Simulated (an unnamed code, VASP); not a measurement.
# Ta2Mo (Ta2Mo in the C11b ordering) in two plane-wave programs, part 2 of 2

Wanted: the spread between two codes on one cell, functional and k mesh. The cell is generated by rule, not measured, and may not be a known phase. The cell is taken from a series of runs on this material, whose earlier steps may have relaxed, scaled, displaced or heated it; both programs get it as it stands.

VASP 6.6.1 and the unnamed code.

So far. Step 2 (unnamed code: single point, PBE): The run ends at a pressure of 0.52 GPa, with forces up to 1.4 eV/Å. Step 3 (VASP: single point, PBE): The run ends at a pressure of 0.76 GPa, with forces up to 1.3 eV/Å.

The structure was built from a prototype and need not be the compound's stable phase.

### 5. The unnamed code: zone-centre phonons, PBE

Level of this step: the unnamed code beside VASP: Kohn-Sham DFT, plane waves, PBE (unnamed code).

Second derivatives magnify differences that forces hide, and they need a tight electronic threshold. The cell compared in this pair holds 51.96 Å³, against 51.89 Å³ for the pair before.

The cell is taken from a series of runs on this material, whose earlier steps may have relaxed, scaled, displaced or heated it; both programs get it as it stands.

File input.yaml:

```yaml
crystal:
  lattice:
    - [3.2452326232, 0.0, 0.0]
    - [0.0, 3.2452326232, 0.0]
    - [1.6226163116, 1.6226163116, 4.9341195591]
  atoms:
    - { symbol: Mo, position: [0.0, 0.0, 0.0] }
    - { symbol: Ta, position: [0.6594093768, 0.6594093768, 0.6811812464] }
    - { symbol: Ta, position: [0.3405906232, 0.3405906232, 0.3188187536] }
kpoints:
  mp_grid: { grid: [8, 8, 8] }
hamiltonian:
  xc: pbe
scf:
  occupations: { method: methfessel_paxton, width: 0.2 }
output:
  eigenvalues: true
phonons:
  method: dfpt
  qmesh: [2, 2, 2]
  temperatures: { t_max: 1000, t_step: 50 }
  qpath:
    path:
      - [[0.0, 0.0, 0.0], [0.5, 0.5, 0.5], [0.5, 0.5, 0.75], [0.5, 0.0, 0.5], [0.0, 0.0, 0.0], [0.0, 0.0, 0.5], [0.44592677, 0.0, 0.72296338]]
      - [[0.55407323, 0.0, 0.27703662], [0.0, 0.0, 0.0]]
      - [[0.5, 0.5, 0.5], [0.55407323, 0.44592677, 0.5]]
      - [[0.44592677, 0.44592677, 0.94592677], [0.0, 0.0, 0.5]]
    npoints: 10
  electrical_resistivity:
    mesh: [12, 12, 12]
    temperatures: [20.0, 50.0, 77.0, 100.0, 150.0, 200.0, 300.0, 400.0, 600.0, 800.0]
```

Started as:

```
$ dft run input.yaml --threads 4 --pin off --max-ram 8192MiB --backend cpu --events-out ev --progress --plain --runs-dir out
```

Numbers of over 12 decimals in the logs are rounded to 6 here.

Output:

```text
Warning: phonons: the dynamical matrix that this run interpolates holds no multipole term above the dipole-dipole one, and a site of this crystal is no centre of inversion, so its interpolated transverse optical and acoustic branches and sound speeds can stay off near Gamma, and the density of states and the thermodynamics with them. What a run solves at a wave vector of phonons.qpoints, Gamma apart, where the deck admits one, is free of this, and under fd what a larger phonons.supercell samples
[...]
Crystal: 3 atoms, lattice volume = 51.964 Å³
[...]
vibrations of 8 cells: unjudged by the run; compare a larger repeat
  the changes of the potential over all sites missed a rigid shift's by 0.00 % (the site terms' by 0.05 %)
  between the force constants' wavevectors the phonons are obtained by Fourier interpolation alone: along a vector of fewer than three repeats the shortest translation of the supercell is 6.490 Å, and under 7.500 Å the phonon self-energy is left out by default: enlarge phonons.supercell (under dfpt, phonons.qmesh)
```

Elapsed: 2.4 min, on 4 threads of Arm Neoverse V2, shared host; peak memory 1.3 GiB.

### 6. VASP: zone-centre phonons, PBE

The same cell, functional, mesh and smearing now go to VASP, with its own data sets.

File INCAR:

```
SYSTEM = Ta2Mo
PREC = Accurate
ENCUT = 500
EDIFF = 1E-08
NELM = 120
ISMEAR = 1
SIGMA = 0.2
LREAL = .FALSE.
ALGO = Normal
GGA = PE
NBANDS = 24
LASPH = .TRUE.
LORBIT = 11
LWAVE = .FALSE.
LCHARG = .FALSE.
ISIF = 2
IBRION = 8
GGA_COMPAT = .FALSE.
```

File POSCAR:

```
Ta2Mo
1.0
    3.2452326232      0.0000000000      0.0000000000
    0.0000000000      3.2452326232      0.0000000000
    1.6226163116      1.6226163116      4.9341195591
Mo Ta
1 2
Direct
    0.0000000000      0.0000000000      0.0000000000
    0.6594093768      0.6594093768      0.6811812464
    0.3405906232      0.3405906232      0.3188187536
```

File KPOINTS:

```
Automatic mesh
0
Gamma
8 8 8
0 0 0
```

Potentials, in the order of the species: Mo_sv and Ta_pv (PBE family, release 64).

Started as:

```
$ mpirun -np 1 vasp_std
```

Output:

```text
[... set-up lines as in an earlier step ...]
 entering main loop
       N       E                     dE             d eps       ncg     rms          rms(c)
DAV:   1     0.330030562000E+03    0.33003E+03   -0.19913E+04  2832   0.153E+03
DAV:   2    -0.270133917174E+02   -0.35704E+03   -0.34995E+03  3344   0.451E+02
DAV:   3    -0.364099693637E+02   -0.93966E+01   -0.91900E+01  3704   0.714E+01
DAV:   4    -0.365130753006E+02   -0.10311E+00   -0.10299E+00  2960   0.783E+00
[...]
DAV:  15    -0.349962434281E+02   -0.39744E-07   -0.69859E-08  3632   0.238E-03    0.273E-04
DAV:  16    -0.349962434162E+02    0.11877E-07   -0.35577E-09  1848   0.630E-04    0.599E-05
DAV:  17    -0.349962434148E+02    0.14356E-08   -0.44024E-10  1792   0.196E-04
   1 F= -.34996243E+02 E0= -.34993816E+02  d E =-.728331E-02
 Linear response reoptimize wavefunctions to high precision
DAV:   1    -0.349962434170E+02   -0.22528E-08   -0.76529E-11  1816   0.746E-05
DAV:   2    -0.349962434171E+02   -0.56389E-10   -0.20106E-11  1768   0.315E-05
 Linear response DOF=           4
 Linear response progress:
[...]
RMM:  13    -0.176195219312E+00    0.43777E-07   -0.21698E-07 15355   0.281E-04    0.116E-05
RMM:  14    -0.176195201780E+00    0.17532E-07   -0.14944E-07 14637   0.207E-04    0.414E-06
RMM:  15    -0.176195201270E+00    0.50965E-09   -0.96182E-08 14982   0.157E-04    0.184E-06
 first order change of Fermi-energy   0.27834E-04
 force on displaced ion       2 direction 1 :  -8.432   0.000   0.005
 Linear response progress:
  Degree of freedom:   4/  4
       N       E                     dE             d eps       ncg     rms          rms(c)
RMM:   1    -0.171190604164E+00   -0.17119E+00    0.12750E+01  2922   0.232E+01
RMM:   2    -0.206710444092E+00   -0.35520E-01   -0.36381E-02  4114   0.129E+00    0.223E-01
RMM:   3    -0.206678988553E+00    0.31456E-04   -0.93812E-03  4785   0.510E-01    0.320E-01
RMM:   4    -0.205377595773E+00    0.13014E-02   -0.26262E-03  4718   0.267E-01    0.114E-01
[...]
RMM:  16    -0.204750976441E+00    0.59701E-07   -0.12215E-07  5198   0.187E-04    0.116E-05
RMM:  17    -0.204750988277E+00   -0.11836E-07   -0.11041E-07  5369   0.138E-04    0.131E-05
RMM:  18    -0.204750980859E+00    0.74178E-08   -0.68761E-08  5130   0.108E-04    0.167E-05
 first order change of Fermi-energy   0.24196E+00
 force on displaced ion       2 direction 3 :  -0.000  -0.000 -12.908
 Linear response finished
```

Hardware: 1 MPI rank of Intel Xeon 6975P-C (Granite Rapids), shared host.

OUTCAR, selected parts (step 6):

```text
  Total       -0.0605479     -0.0605479      0.1076143      0.0000000      0.0000000      0.0000000
  in kB       -1.8668457     -1.8668457      3.3180230      0.0000000      0.0000000      0.0000000
  external PRESSURE =      -0.1385561 kB  Pullay stress =       0.0000000 kB

 POSITION                                       TOTAL-FORCE (eV/Angst)
 -----------------------------------------------------------------------------------
      0.00000      0.00000      0.00000         0.000000      0.000000      0.000000
      3.24523      3.24523      3.36103        -0.000000     -0.000000     -0.094334
      1.62262      1.62262      1.57309         0.000000      0.000000      0.094334
 -----------------------------------------------------------------------------------
    total drift:                               -0.000000     -0.000000      0.000000

[... 2 further parts left out ...]
```

### 7. Differences

What differs besides the data sets and the points named for the pairs above, as far as they apply: VASP's run holds the zone centre alone; the data sets hold 40 valence electrons in the unnamed code (on its default PAW (the set named soft_2) files) and 36 in VASP. Total energies have different zeros and are not compared.

Both answers:

```
                  quantity  unnamed  VASP  difference
optical mode 1 to 2 (cm⁻¹)   130.0  132.2     -1.66 %
     optical mode 3 (cm⁻¹)   172.3  172.4     -0.03 %
optical mode 4 to 5 (cm⁻¹)   190.3  192.7     -1.24 %
     optical mode 6 (cm⁻¹)   207.8  208.6     -0.38 %
```

Modes are paired by rising frequency, not by their patterns, so a pair may set unlike modes beside each other; they are those without the splitting of longitudinal modes.

### 8. Results

```json
{
  "r.m.s. force difference (single point, PBE)": "0.70 % of the r.m.s. force",
  "r.m.s. difference of the optical zone-centre modes, each program's sorted by frequency (zone-centre phonons, PBE)": "1.9 cm⁻¹",
  "difference in optical mode 1 to 2 (zone-centre phonons, PBE)": "-1.7 %"
}
```

In words: The r.m.s. force difference is 0.70 % of the r.m.s. force (single point, PBE), within the 3 % picked in this series as the mark of a large difference. The data sets hold unlike numbers of valence electrons (40 in the unnamed code and 36 in VASP), so part of the differences may come from the potentials. Among the rows given in per cent, the largest difference of the zone-centre phonons, PBE pair is in optical mode 1 to 2, -1.7 %. How closely two codes agree says nothing of how well the functional describes the real material.

[Lines on the potential files, build, host, timing and source positions are cut from VASP's logs without a mark.]

[Logs are printed without paths, hosts, clocks, repeated set-up lines and the standing remarks that a program may print on its own settings, such as how far it seeks lower states.]

[Hosts, paths, dates, database ids (printed as entryN), source tags and the programs' standing remarks are cut or masked in the printed files.]

[VASP runs that did not converge can be left out without a line of their own.]
